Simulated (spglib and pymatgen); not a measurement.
# Ga$_{3}$Ni$_{5}$Ge$_{2}$ in Cmcm

Space group Cmcm (No. 63); a = 3.9048 Å, b = 12.1355 Å, c = 11.1550 Å, α = β = γ = 90.00°

| atom | site | symmetry | x | y | z |
|---|---|---|---|---|---|
| Ga | 8f | m.. | 0.0000 | 0.1687 | 0.5232 |
| Ga | 4b | 2/m.. | 0.0000 | 0.5000 | 0.0000 |
| Ni | 8f | m.. | 0.0000 | 0.6593 | 0.1319 |
| Ni | 8f | m.. | 0.0000 | 0.0205 | 0.1319 |
| Ni | 4c | m2m | 0.0000 | 0.1604 | 0.7500 |
| Ge | 4c | m2m | 0.0000 | 0.2107 | 0.2500 |
| Ge | 4c | m2m | 0.0000 | 0.4626 | 0.2500 |

### Question
Expand the sites to the full conventional cell.

### Answer
40 atoms, in fractional coordinates:

```json
[
 {"atom": "Ga", "x": "0.0000", "y": "0.1687", "z": "0.5232"},
 {"atom": "Ga", "x": "0.0000", "y": "0.1687", "z": "0.9768"},
 {"atom": "Ga", "x": "0.0000", "y": "0.8313", "z": "0.0232"},
 {"atom": "Ga", "x": "0.0000", "y": "0.8313", "z": "0.4768"},
 {"atom": "Ga", "x": "0.5000", "y": "0.3313", "z": "0.0232"},
 {"atom": "Ga", "x": "0.5000", "y": "0.3313", "z": "0.4768"},
 {"atom": "Ga", "x": "0.5000", "y": "0.6687", "z": "0.5232"},
 {"atom": "Ga", "x": "0.5000", "y": "0.6687", "z": "0.9768"},
 {"atom": "Ga", "x": "0.0000", "y": "0.5000", "z": "0.0000"},
 {"atom": "Ga", "x": "0.0000", "y": "0.5000", "z": "0.5000"},
 {"atom": "Ga", "x": "0.5000", "y": "0.0000", "z": "0.0000"},
 {"atom": "Ga", "x": "0.5000", "y": "0.0000", "z": "0.5000"},
 {"atom": "Ni", "x": "0.0000", "y": "0.3407", "z": "0.6319"},
 {"atom": "Ni", "x": "0.0000", "y": "0.3407", "z": "0.8681"},
 {"atom": "Ni", "x": "0.0000", "y": "0.6593", "z": "0.1319"},
 {"atom": "Ni", "x": "0.0000", "y": "0.6593", "z": "0.3681"},
 {"atom": "Ni", "x": "0.5000", "y": "0.1593", "z": "0.1319"},
 {"atom": "Ni", "x": "0.5000", "y": "0.1593", "z": "0.3681"},
 {"atom": "Ni", "x": "0.5000", "y": "0.8407", "z": "0.6319"},
 {"atom": "Ni", "x": "0.5000", "y": "0.8407", "z": "0.8681"},
 {"atom": "Ni", "x": "0.0000", "y": "0.0205", "z": "0.1319"},
 {"atom": "Ni", "x": "0.0000", "y": "0.0205", "z": "0.3681"},
 {"atom": "Ni", "x": "0.0000", "y": "0.9795", "z": "0.6319"},
 {"atom": "Ni", "x": "0.0000", "y": "0.9795", "z": "0.8681"},
 {"atom": "Ni", "x": "0.5000", "y": "0.4795", "z": "0.6319"},
 {"atom": "Ni", "x": "0.5000", "y": "0.4795", "z": "0.8681"},
 {"atom": "Ni", "x": "0.5000", "y": "0.5205", "z": "0.1319"},
 {"atom": "Ni", "x": "0.5000", "y": "0.5205", "z": "0.3681"},
 {"atom": "Ni", "x": "0.0000", "y": "0.1604", "z": "0.7500"},
 {"atom": "Ni", "x": "0.0000", "y": "0.8396", "z": "0.2500"},
 {"atom": "Ni", "x": "0.5000", "y": "0.3396", "z": "0.2500"},
 {"atom": "Ni", "x": "0.5000", "y": "0.6604", "z": "0.7500"},
 {"atom": "Ge", "x": "0.0000", "y": "0.2107", "z": "0.2500"},
 {"atom": "Ge", "x": "0.0000", "y": "0.7893", "z": "0.7500"},
 {"atom": "Ge", "x": "0.5000", "y": "0.2893", "z": "0.7500"},
 {"atom": "Ge", "x": "0.5000", "y": "0.7107", "z": "0.2500"},
 {"atom": "Ge", "x": "0.0000", "y": "0.4626", "z": "0.2500"},
 {"atom": "Ge", "x": "0.0000", "y": "0.5374", "z": "0.7500"},
 {"atom": "Ge", "x": "0.5000", "y": "0.0374", "z": "0.7500"},
 {"atom": "Ge", "x": "0.5000", "y": "0.9626", "z": "0.2500"}
]
```

The structure is the DFT-relaxed one (GGA, GGA+U or r2SCAN) of Materials Project entry mp-29749. (spglib and pymatgen; tolerance 0.01 Å.)
